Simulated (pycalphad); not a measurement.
Computed with pycalphad from the COST 507 light-alloy database (1999), at 1 atm. The database dates from 1999; later assessments differ in places, in temperatures and in the compounds included. Phase fractions are per mole of atoms. Diffusion is slow at the low end, where real alloys seldom reach equilibrium.

Problem. Give the equilibrium state of Al-0.18Zr (at.%) at 500 K.

Solution. 
```
T = 500.00 K, P = 101325 Pa, N = 1 mol of atoms
G = -15855 J/mol, H = 4903 J/mol, S = 41.52 J/(mol K)  (SER reference)
chemical potentials (J/mol): Al -15579, Zr -169146
phase             fraction      x(Al)      x(Zr)
FCC_A1              0.9928     1.0000   1.72e-06
AL3ZR               0.0072     0.7500     0.2500
```

Problem. Give the equilibrium state of Al-0.18Zr (at.%) at 1025 K.

Solution. LIQUID, fraction 0.996, with 0.08 Zr at.%; AL3ZR, fraction 0.004, with 25.0 Zr at.%.

Database names, with the compositions (at.%) that they take in these runs: AL3ZR: Al 75 Zr 25. FCC_A1 is fcc.
